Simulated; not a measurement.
**N on Cu(100): change of the work function**

How does N on the hollow site change the work function of Cu(100) as the layer fills?

Method: plane-wave DFT, PBE, built-in PAW.

Most raw output is cut from this account.

## Step 1: Set-up

The cell holds 4 atoms: 4 Cu. Cell: a = 2.553 Å, b = 2.553 Å, c = 23.415 Å, α = 90.0°, β = 90.0°, γ = 90.0°. Vacuum lies along c.

## Step 2: The clean slab

The bare slab comes first, as the zero from which every change is counted. The two lowest layers are held at bulk places and the upper ones relax. The dipole correction removes the false field that a one-sided slab makes across the periodic vacuum, so each face gets a flat vacuum level of its own.

File input.yaml:

```yaml
crystal:
  lattice:
    - [2.5526554801, 0.0, 0.0]
    - [0.0, 2.5526554801, 0.0]
    - [0.0, 0.0, 23.415]
  atoms:
    - { symbol: Cu, position: [0.5, 0.5, 0.3843689942] }
    - { symbol: Cu, position: [0.0, 0.0, 0.4614563314] }
    - { symbol: Cu, position: [0.5, 0.5, 0.5385436686] }
    - { symbol: Cu, position: [0.0, 0.0, 0.6156310058] }
kpoints:
  mp_grid: { grid: [12, 12, 1] }
hamiltonian:
  xc: pbe
scf:
  occupations: { method: fermi_dirac, width: 0.1 }
  convergence: { dr2_threshold: 1.0e-08 }
efield:
  axis: 3
  dipole_correction: true
  ramp_position: 0.97
  ramp_width: 0.06
relax:
  f_tol: 0.02
  max_steps: 60
  constraints: [{ sites: [0, 1] }]
output:
  write_potential: true
  write_density: true
  volumetric_format: npy
```

Run with:

```
> dft run input.yaml --threads 4 --pin off --max-ram 16384MiB --backend cpu --events-out ev --progress --plain --runs-dir out
```

Elapsed: 22 s, on 4 threads of Arm Neoverse V1, shared host; peak memory 0.5 GiB; 82 s of CPU time.

Relaxation path:

| step | energy less that of the first step (eV) | largest force component (eV/Å) |
| --- | --- | --- |
| 1 | 0.0000 | 0.2181 |
| 2 | -0.0019 | 0.1395 |
| 3 | -0.0033 | 0.0021 |

Forces are held to the 8 operations that the run works with; a distortion that breaks them can't arise in this run.

The atoms that moved most (Å):

| atom | dx | dy | dz | length |
| --- | --- | --- | --- | --- |
| Cu3 | 0.000 | 0.000 | 0.031 | 0.031 |

Final coordinates:

```xyz
4
Lattice="2.5527 0.0000 0.0000 0.0000 2.5527 0.0000 0.0000 0.0000 23.4150" Properties=species:S:1:pos:R:3
Cu    1.2763    1.2763    9.0000
Cu    0.0000    0.0000   10.8050
Cu    1.2763    1.2763   12.6413
Cu    0.0000    0.0000   14.4180
```

Numbers from this step:

- energy at zero smearing: -26499.4726 eV
- work function, upper face: 4.571 eV
- dipole along the normal: 4.05e-4 e·Å

Running mean over 1.805 Å of the planar mean; the ramp of the sawtooth is left out. The electron's electrostatic potential energy less the Fermi level by z:

| z (Å) | electron's electrostatic potential energy less the Fermi level (eV) |
| --- | --- |
| 3 | 4.58 |
| 4 | 4.58 |
| 5 | 4.58 |
| 6 | 4.54 |
| 7 | 4.10 |
| 8 | -1.44 |
| 9 | -8.30 |
| 10 | -8.72 |
| 11 | -8.72 |
| 12 | -8.55 |
| 13 | -8.94 |
| 14 | -8.80 |
| 15 | -5.53 |
| 16 | 3.08 |
| 17 | 4.46 |
| 18 | 4.56 |
| 19 | 4.57 |
| 20 | 4.57 |

The relaxation took 3 steps and lowered the energy by 0.0033 eV; the largest force on the free atoms ends at 0.0021 eV/Å.

The work function of the upper face is 4.57 eV.

## Step 3: Adsorbate added, k-mesh 4×4×1, coverage 0.111 ML

System of this step: Cu36N (N/Cu(100)). The cell holds 37 atoms: 36 Cu and 1 N. Its edges and angles: a = 7.658 Å, b = 7.658 Å, c = 24.473 Å, α = 90.0°, β = 90.0°, γ = 90.0°. Vacuum lies along c.

The clean slab as it ended is repeated in the plane and the adsorbate is set on one face; the cell's size fixes the coverage, and the k-mesh shrinks with it to keep the sampling density about even. Adsorbate and upper layers relax, since the dipole depends on the height.

File input.yaml:

```yaml
crystal:
  lattice:
    - [7.6579664403, 0.0, 0.0]
    - [0.0, 7.6579664403, 0.0]
    - [0.0, 0.0, 24.4733545951]
  atoms:
    - { symbol: Cu, position: [0.1666666667, 0.1666666667, 0.3677468884] }
    - { symbol: Cu, position: [0.0, 0.0, 0.4415005699] }
    - { symbol: Cu, position: [0.1666666667, 0.1666666667, 0.516534416] }
    - { symbol: Cu, position: [0.0, 0.0, 0.5891292667] }
    - { symbol: Cu, position: [0.1666666667, 0.5, 0.3677468884] }
    - { symbol: Cu, position: [0.0, 0.3333333333, 0.4415005699] }
    - { symbol: Cu, position: [0.1666666667, 0.5, 0.516534416] }
    - { symbol: Cu, position: [0.0, 0.3333333333, 0.5891292667] }
[... 24 atom lines left out ...]
    - { symbol: Cu, position: [0.8333333333, 0.8333333333, 0.3677468884] }
    - { symbol: Cu, position: [0.6666666667, 0.6666666667, 0.4415005699] }
    - { symbol: Cu, position: [0.8333333333, 0.8333333333, 0.516534416] }
    - { symbol: Cu, position: [0.6666666667, 0.6666666667, 0.5891292667] }
    - { symbol: "N", position: [0.1666666667, 0.1666666667, 0.6322531116] }
kpoints:
  mp_grid: { grid: [4, 4, 1] }
hamiltonian:
  xc: pbe
scf:
  occupations: { method: fermi_dirac, width: 0.1 }
  convergence: { dr2_threshold: 1.0e-08 }
efield:
  axis: 3
  dipole_correction: true
  ramp_position: 0.97
  ramp_width: 0.06
relax:
  f_tol: 0.02
  max_steps: 60
  constraints:
    - { sites: [0, 1, 4, 5, 8, 9, 12, 13, 16, 17, 20, 21, 24, 25, 28, 29, 32, 33] }
output:
  write_potential: true
  write_density: true
  volumetric_format: npy
```

Run time: 24 min. Hardware: 4 threads; peak memory 10 GiB.

This run has no spin polarisation although its electron count is odd.

Step by step:

| step | energy less that of the first step (eV) | largest force component (eV/Å) |
| --- | --- | --- |
| 1 | 0.0000 | 2.5101 |
| 2 | -0.3221 | 1.8152 |
| 3 | -0.6270 | 0.3928 |
| 4 | -0.6672 | 0.2595 |
| 5 | -0.6929 | 0.0966 |
| 6 | -0.6958 | 0.0308 |
| 7 | -0.6966 | 0.0020 |

The run keeps the 8 symmetry operations that it works with, so distortions that break them were not tested.

The atoms that moved most (Å):

| atom | dx | dy | dz | length |
| --- | --- | --- | --- | --- |
| N37 | 0.000 | 0.000 | -0.592 | 0.592 |
| Cu4 | -0.041 | -0.041 | 0.071 | 0.092 |
| Cu16 | 0.041 | -0.041 | 0.071 | 0.092 |
| Cu8 | -0.041 | 0.041 | 0.071 | 0.092 |
| Cu20 | 0.041 | 0.041 | 0.071 | 0.092 |
| Cu3 | 0.000 | 0.000 | -0.020 | 0.020 |
| Cu32 | 0.000 | 0.011 | -0.014 | 0.018 |
| Cu24 | 0.011 | 0.000 | -0.014 | 0.018 |

Final coordinates:

```cif
data_structure
_symmetry_space_group_name_H-M 'P 1'
_symmetry_Int_Tables_number 1
_cell_length_a 7.6580
_cell_length_b 7.6580
_cell_length_c 24.4734
_cell_angle_alpha 90.000
_cell_angle_beta 90.000
_cell_angle_gamma 90.000
_cell_volume 1435.23
loop_
_atom_site_label
_atom_site_type_symbol
_atom_site_fract_x
_atom_site_fract_y
_atom_site_fract_z
_atom_site_occupancy
Cu1 Cu 0.16667 0.16667 0.36775 1
Cu2 Cu 0.00000 0.00000 0.44150 1
Cu3 Cu 0.16667 0.16667 0.51571 1
Cu4 Cu 0.99463 0.99463 0.59202 1
Cu5 Cu 0.16667 0.50000 0.36775 1
Cu6 Cu 0.00000 0.33333 0.44150 1
Cu7 Cu 0.16667 0.50002 0.51635 1
Cu8 Cu 0.99463 0.33871 0.59202 1
Cu9 Cu 0.16667 0.83333 0.36775 1
Cu10 Cu 0.00000 0.66667 0.44150 1
Cu11 Cu 0.16667 0.83332 0.51635 1
Cu12 Cu 0.99857 0.66667 0.58855 1
Cu13 Cu 0.50000 0.16667 0.36775 1
Cu14 Cu 0.33333 0.00000 0.44150 1
Cu15 Cu 0.50002 0.16667 0.51635 1
Cu16 Cu 0.33871 0.99463 0.59202 1
Cu17 Cu 0.50000 0.50000 0.36775 1
Cu18 Cu 0.33333 0.33333 0.44150 1
Cu19 Cu 0.49949 0.49949 0.51675 1
Cu20 Cu 0.33871 0.33871 0.59202 1
Cu21 Cu 0.50000 0.83333 0.36775 1
Cu22 Cu 0.33333 0.66667 0.44150 1
Cu23 Cu 0.49949 0.83385 0.51675 1
Cu24 Cu 0.33477 0.66667 0.58855 1
Cu25 Cu 0.83333 0.16667 0.36775 1
Cu26 Cu 0.66667 0.00000 0.44150 1
Cu27 Cu 0.83332 0.16667 0.51635 1
Cu28 Cu 0.66667 0.99857 0.58855 1
Cu29 Cu 0.83333 0.50000 0.36775 1
Cu30 Cu 0.66667 0.33333 0.44150 1
Cu31 Cu 0.83385 0.49949 0.51675 1
Cu32 Cu 0.66667 0.33477 0.58855 1
Cu33 Cu 0.83333 0.83333 0.36775 1
Cu34 Cu 0.66667 0.66667 0.44150 1
Cu35 Cu 0.83385 0.83385 0.51675 1
Cu36 Cu 0.66667 0.66667 0.58930 1
N37 N 0.16667 0.16667 0.60808 1
```

This step gave:

```yaml
energy_at_zero_smearing: -238878.7283 eV
work_function_upper_face: 4.705 eV
work_function_lower_face: 4.492 eV
dipole_along_the_normal: -0.06916 e·Å
step_between_the_vacuum_levels: 0.2134 eV
```

Running mean over 1.805 Å of the planar mean; the ramp of the sawtooth is left out. The electron's electrostatic potential energy less the Fermi level by z:

z (Å), electron's electrostatic potential energy less the Fermi level (eV) and a bar from the least value:
```
        3       4.49 ##############################
        4       4.49 ##############################
        5       4.49 ##############################
        6       4.46 #############################
        7       4.03 #############################
        8      -1.47 ################
        9      -8.31 ##
       10      -8.73 #
       11      -8.73 #
       12      -8.55 #
       13      -8.80 
       14      -9.02 
       15      -6.37 ######
       16       2.90 ##########################
       17       4.59 ##############################
       18       4.70 ##############################
       19       4.70 ##############################
       20       4.70 ##############################
       21       4.71 ##############################
```

The relaxation took 7 steps and lowered the energy by 0.70 eV; the largest force on the free atoms ends at 0.0020 eV/Å.

The covered face has 4.71 eV, +0.13 eV against the clean one; the bare back face has moved by -0.09 eV, a measure of how thin the slab is.

## Step 4: The covered slab, k-mesh 6×6×1, coverage 0.25 ML

System of this step: Cu16N (N/Cu(100)). The cell holds 17 atoms: 16 Cu and 1 N. Cell: a = 5.105 Å, b = 5.105 Å, c = 24.473 Å, α = 90.0°, β = 90.0°, γ = 90.0°. Vacuum lies along c.

Another coverage, to see how the dipoles act on each other as their distance changes.

File input.yaml:

```yaml
crystal:
  lattice:
    - [5.1053109602, 0.0, 0.0]
    - [0.0, 5.1053109602, 0.0]
    - [0.0, 0.0, 24.4733545951]
  atoms:
    - { symbol: Cu, position: [0.25, 0.25, 0.3677468884] }
    - { symbol: Cu, position: [0.0, 0.0, 0.4415005699] }
    - { symbol: Cu, position: [0.25, 0.25, 0.516534416] }
    - { symbol: Cu, position: [0.0, 0.0, 0.5891292667] }
    - { symbol: Cu, position: [0.25, 0.75, 0.3677468884] }
    - { symbol: Cu, position: [0.0, 0.5, 0.4415005699] }
    - { symbol: Cu, position: [0.25, 0.75, 0.516534416] }
    - { symbol: Cu, position: [0.0, 0.5, 0.5891292667] }
    - { symbol: Cu, position: [0.75, 0.25, 0.3677468884] }
    - { symbol: Cu, position: [0.5, 0.0, 0.4415005699] }
    - { symbol: Cu, position: [0.75, 0.25, 0.516534416] }
    - { symbol: Cu, position: [0.5, 0.0, 0.5891292667] }
    - { symbol: Cu, position: [0.75, 0.75, 0.3677468884] }
    - { symbol: Cu, position: [0.5, 0.5, 0.4415005699] }
    - { symbol: Cu, position: [0.75, 0.75, 0.516534416] }
    - { symbol: Cu, position: [0.5, 0.5, 0.5891292667] }
    - { symbol: "N", position: [0.25, 0.25, 0.6322531116] }
kpoints:
  mp_grid: { grid: [6, 6, 1] }
hamiltonian:
  xc: pbe
scf:
  occupations: { method: fermi_dirac, width: 0.1 }
  convergence: { dr2_threshold: 1.0e-08 }
efield:
  axis: 3
  dipole_correction: true
  ramp_position: 0.97
  ramp_width: 0.06
relax:
  f_tol: 0.02
  max_steps: 60
  constraints: [{ sites: [0, 1, 4, 5, 8, 9, 12, 13] }]
output:
  dos: { projected: true, e_range: [-8, 4] }
  write_potential: true
  write_density: true
  volumetric_format: npy
  elf: true
```

Wall time 4.7 min (4 threads); peak memory 3 GiB; 19 min of CPU time.

The steps of the relaxation:

| step | energy less that of the first step (eV) | largest force component (eV/Å) |
| --- | --- | --- |
| 1 | 0.0000 | 2.6629 |
| 2 | -0.3476 | 1.8546 |
| 3 | -0.6447 | 0.3779 |
| 4 | -0.6752 | 0.1983 |
| 5 | -0.6874 | 0.0640 |
| 6 | -0.6892 | 0.0080 |

The run keeps the 8 symmetry operations that it works with, so distortions that break them were not tested.

The atoms that moved most (Å):

| atom | dx | dy | dz | length |
| --- | --- | --- | --- | --- |
| N17 | 0.000 | 0.000 | -0.512 | 0.512 |
| Cu4 | -0.029 | -0.029 | 0.073 | 0.084 |
| Cu12 | 0.029 | -0.029 | 0.073 | 0.084 |
| Cu8 | -0.029 | 0.029 | 0.073 | 0.084 |
| Cu16 | 0.029 | 0.029 | 0.073 | 0.084 |
| Cu15 | 0.000 | 0.000 | 0.049 | 0.049 |
| Cu3 | 0.000 | 0.000 | -0.020 | 0.020 |
| Cu11 | 0.000 | 0.000 | -0.020 | 0.020 |

Final coordinates:

```xyz
17
Lattice="5.1053 0.0000 0.0000 0.0000 5.1053 0.0000 0.0000 0.0000 24.4734" Properties=species:S:1:pos:R:3
Cu    1.2763    1.2763    9.0000
Cu    0.0000    0.0000   10.8050
Cu    1.2763    1.2763   12.6211
Cu   -0.0290   -0.0290   14.4908
Cu    1.2763    3.8290    9.0000
Cu    0.0000    2.5527   10.8050
Cu    1.2763    3.8290   12.6212
Cu   -0.0290    2.5816   14.4908
Cu    3.8290    1.2763    9.0000
Cu    2.5527    0.0000   10.8050
Cu    3.8290    1.2763   12.6212
Cu    2.5816   -0.0290   14.4908
Cu    3.8290    3.8290    9.0000
Cu    2.5527    2.5527   10.8050
Cu    3.8290    3.8290   12.6907
Cu    2.5816    2.5816   14.4908
N     1.2763    1.2763   14.9612
```

Numbers from this step:

```
energy at zero smearing        : -106381.4503 eV
work function, upper face      : 4.947 eV
work function, lower face      : 4.475 eV
dipole along the normal        : -0.06790 e·Å
step between the vacuum levels : 0.4713 eV
```

The density of states has structure finer than the step of the table below, so its rows give means over 0.25 eV, whole bins alone (the curve runs from -8 to 1.98 eV). Peaks (eV: height): -2.800: 75.7, -2.710: 73.2, -2.320: 77.9, -2.260: 78.1, -1.890: 89.0, -1.740: 86.4, -1.530: 74.1.

The density of states by energy, zero at the Fermi level; means over each step:

| energy (eV) | density of states (states/eV a cell) |
| --- | --- |
| -7.75 | 1.41 |
| -7.50 | 1.42 |
| -7.25 | 0.995 |
| -7.00 | 1.87 |
| -6.75 | 5.12 |
| -6.50 | 2.33 |
| -6.25 | 5.03 |
| -6.00 | 6.87 |
| -5.75 | 6.43 |
| -5.50 | 5.58 |
| -5.25 | 5.54 |
| -5.00 | 8.72 |
| -4.75 | 10.1 |
| -4.50 | 16.8 |
| -4.25 | 21.9 |
| -4.00 | 38.0 |
| -3.75 | 35.8 |
| -3.50 | 31.0 |
| -3.25 | 39.0 |
| -3.00 | 49.3 |
| -2.75 | 65.2 |
| -2.50 | 52.4 |
| -2.25 | 66.7 |
| -2.00 | 62.2 |
| -1.75 | 75.0 |
| -1.50 | 49.7 |
| -1.25 | 13.4 |
| -1.00 | 8.79 |
| -0.75 | 8.67 |
| -0.50 | 5.72 |
| -0.25 | 6.24 |
| 0.00 | 5.03 |
| 0.25 | 5.43 |
| 0.50 | 6.97 |
| 0.75 | 6.09 |
| 1.00 | 3.89 |
| 1.25 | 3.47 |
| 1.50 | 6.27 |
| 1.75 | 3.69 |

Projected DOS per atom over height of the atomic layer and energy from the Fermi level. Layers: Cu4 Cu4 Cu4 Cu4 N from below.

Values in states/eV, 22 rows by 5 columns, each cell a mean:
```
0.14 0.16 0.16 0.13 0.18
0.15 0.17 0.13 0.16 0.35
0.19 0.18 0.19 0.22 0.44
0.26 0.27 0.24 0.24 0.63
0.27 0.24 0.25 0.25 0.61
0.29 0.23 0.23 0.39 0.90
0.60 0.43 0.44 0.62 0.98
3.44 2.17 1.86 0.89 0.46
5.68 3.61 4.60 3.34 0.27
4.61 3.02 2.89 4.66 0.25
3.28 3.33 3.31 4.05 0.26
2.04 2.80 2.74 2.75 0.29
1.35 2.37 2.32 2.45 0.33
0.98 2.73 2.30 1.23 0.40
0.55 1.19 0.96 0.64 0.49
0.30 0.50 0.54 0.49 0.90
0.15 0.26 0.31 0.31 1.07
0.14 0.22 0.28 0.55 2.02
0.11 0.19 0.16 0.19 0.51
0.13 0.20 0.23 0.22 0.41
0.02 0.10 0.11 0.05 0.07
0.03 0.13 0.13 0.04 0.05
```
Columns: height of the atomic layer (Å) from 9 to 15.0 (not evenly spaced); rows upwards: energy from the Fermi level (eV) from -7.96 to 1.95.

Electrostatic potential energy in the ca plane at fractional y = 0.250, with atoms of Cu and N within 0.2 Å of it. With pseudopotentials it is smooth inside the atoms' cores, unlike the true potential.

Values in eV, 8 rows by 16 columns, each cell a mean:
```
  6   2 -12   1   2  -4  -8   2   3   6   7   7   7   7   7   7
  6  -7 -47  -8   4 -27 -38   2   5   6   7   7   7   7   7   7
  6  -4 -40  -5   4 -21 -31   2   5   6   7   7   7   7   7   7
  6   4  -3   2   2   0  -2   2   3   6   7   7   7   7   7   7
  6   2 -12   1   2  -4  -8   2  -2   6   7   7   7   7   7   7
  6  -7 -47  -8   4 -27 -38  -5 -40   3   7   7   7   7   7   7
  6  -4 -40  -5   4 -21 -31  -3 -29   4   7   7   7   7   7   7
  6   4  -3   2   2   0  -2   2   2   6   7   7   7   7   7   7
```
Columns run along c (16.0 Å, from fractional 0.27 to 0.93 of the cell; values clipped at the 3rd and 97th percentile), rows up along a (5.1 Å). Atoms in or near the plane, at fractional coordinates: Cu at (0.37, 0.25), Cu at (0.52, 0.25), Cu at (0.37, 0.75), Cu at (0.52, 0.75), N at (0.61, 0.25).

Valence density in the ca plane at fractional y = 0.250, with atoms of Cu and N within 0.2 Å of it. It is the smooth field of the valence electrons, not physical close to the nuclei.

Values in e/Å³, 8 rows by 16 columns, each cell a mean:
```
 0  0  1  0  0  1  1  0  0  0  0  0  0  0  0  0
 0  1 21  1  0  8 15  0  0  0  0  0  0  0  0  0
 0  1 12  1  0  4  9  0  0  0  0  0  0  0  0  0
 0  0  0  0  0  0  0  0  0  0  0  0  0  0  0  0
 0  0  1  0  0  1  1  0  1  0  0  0  0  0  0  0
 0  1 21  1  0  8 15  1  3  0  0  0  0  0  0  0
 0  1 12  1  0  4  9  1  2  0  0  0  0  0  0  0
 0  0  0  0  0  0  0  0  0  0  0  0  0  0  0  0
```
Columns run along c (16.0 Å, from fractional 0.27 to 0.93 of the cell), rows up along a (5.1 Å). Atoms in or near the plane, at fractional coordinates: Cu at (0.37, 0.25), Cu at (0.52, 0.25), Cu at (0.37, 0.75), Cu at (0.52, 0.75), N at (0.61, 0.25).

ELF in the ca plane at fractional y = 0.250, with atoms of Cu and N within 0.2 Å of it. It is the smooth field of the valence electrons, not physical close to the nuclei.

Values, 8 rows by 16 columns, each cell a mean:
```
0.07 0.18 0.20 0.23 0.24 0.21 0.19 0.21 0.18 0.09 0.01 0.00 0.00 0.00 0.00 0.00
0.07 0.17 0.54 0.20 0.23 0.31 0.42 0.21 0.18 0.07 0.01 0.00 0.00 0.00 0.00 0.00
0.07 0.16 0.39 0.20 0.23 0.26 0.32 0.21 0.18 0.07 0.01 0.00 0.00 0.00 0.00 0.00
0.07 0.20 0.20 0.25 0.23 0.24 0.20 0.21 0.20 0.11 0.02 0.00 0.00 0.00 0.00 0.00
0.07 0.17 0.19 0.23 0.24 0.21 0.18 0.29 0.60 0.36 0.04 0.00 0.00 0.00 0.00 0.00
0.07 0.16 0.54 0.20 0.24 0.31 0.42 0.44 0.58 0.61 0.08 0.00 0.00 0.00 0.00 0.00
0.07 0.16 0.39 0.20 0.24 0.26 0.32 0.42 0.68 0.57 0.07 0.00 0.00 0.00 0.00 0.00
0.07 0.19 0.20 0.25 0.23 0.24 0.19 0.24 0.43 0.25 0.03 0.00 0.00 0.00 0.00 0.00
```
Columns run along c (16.0 Å, from fractional 0.27 to 0.93 of the cell), rows up along a (5.1 Å). Atoms in or near the plane, at fractional coordinates: Cu at (0.37, 0.25), Cu at (0.52, 0.25), Cu at (0.37, 0.75), Cu at (0.52, 0.75), N at (0.61, 0.25).

The relaxation took 6 steps and lowered the energy by 0.69 eV; the largest force on the free atoms ends at 0.0080 eV/Å.

By hand: a sheet of dipoles makes a step −p/(ε₀A) in the electron's potential. With e/ε₀ = 180.95 V·Å, p = -0.06790 e·Å and A = 26.06 Å², that is −180.95 × (-0.06790) / 26.06 = +0.471 eV, and the two vacuum levels of the run differ by +0.471 eV.

The covered face has 4.95 eV, +0.38 eV against the clean one; the bare back face has moved by -0.11 eV, a measure of how thin the slab is.

(Part 1 of 2 ends here.)

[Logs are printed without paths, hosts, clocks, repeated set-up lines and the standing remarks that a program may print on its own settings, such as how far it seeks lower states.]

[Hosts, paths, dates, database ids (printed as entryN), source tags and the programs' standing remarks are cut or masked in the printed files.]

[Maps of the electrostatic potential energy from the program leave out the sawtooth potential of an applied field or a dipole correction, so their vacuum need not be flat; planar profiles and work functions include it.]

[The density of states shown here was stored with 400 of the rows of the run's finer table, so its peaks can read low, often by over a quarter, or be missed, and its means over a window can be off by a tenth or more.]
